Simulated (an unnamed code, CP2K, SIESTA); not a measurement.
# Code comparison for CrB4 (P1, 5 atoms in the cell)

Self-consistent single point.

```xyz
5
Lattice="-1.4249 2.3663 2.7299 1.4249 -2.3663 2.7299 1.4249 2.3663 -2.7299" Properties=species:S:1:pos:R:3 pbc="T T T"
Cr    -0.0799    -0.0288    -0.0159
B      0.0012     0.8348     1.8127
B      1.4949     1.5015     0.9022
B      1.4385     1.5112    -0.9164
B     -0.0050     0.9138     3.6772
```

Shared settings, as the unnamed code writes them: kpoints.mp_grid.grid = 6 9 9; scf.occupations.method = fermi_dirac; scf.occupations.width = 0.1 eV. Potentials and cutoffs stand in the table.

| code | model | pressure (GPa) | largest force (eV/Å) | cutoff |
|---|---|---|---|---|
| SIESTA | GGA PBEsol, numerical atomic orbitals TZP, PseudoDojo PBEsol standard norm-conserving potentials (rewritten from UPF to PSML) | 3.00 | 3.081 | grid 350 Ry |
| unnamed code | PBEsol, PAW files made with PBE | 2.47 | 2.928 | 420 eV |
| CP2K | PBEsol, GPW, TZVP-MOLOPT-SR-GTH basis, GTH-PBE potentials (GTH_POTENTIALS) | 4.17 | 2.977 | grid 600 Ry |

Size of the force on each atom (eV/Å): Sizes of forces hide their directions.

| code | Cr1 | B2 | B3 | B4 | B5 |
|---|---|---|---|---|---|
| SIESTA | 1.007 | 3.081 | 2.332 | 2.860 | 2.405 |
| unnamed code | 1.004 | 2.928 | 2.239 | 2.720 | 2.315 |
| CP2K | 1.010 | 2.977 | 2.289 | 2.771 | 2.358 |

On the unnamed code's run: spin polarisation is off.

The spread over the programs that give each value: pressure within 1.70 GPa; largest force within 0.153 eV/Å.

SIESTA and CP2K use small atom-centred bases, whose incompleteness enters pressures, forces and empty levels differently from a plane-wave cutoff. The unnamed code's pressure is given at a fixed set of plane waves, as the other plane-wave codes print theirs; with its correction for the finite basis it is 2.67 GPa.

The starting cell comes from a database of computed structures (which also holds hypothetical and non-ambient phases and stackings), without a prior relaxation at this level. Its atoms were displaced at random from the sites of space group no. 71.

Keys are those of the unnamed code.
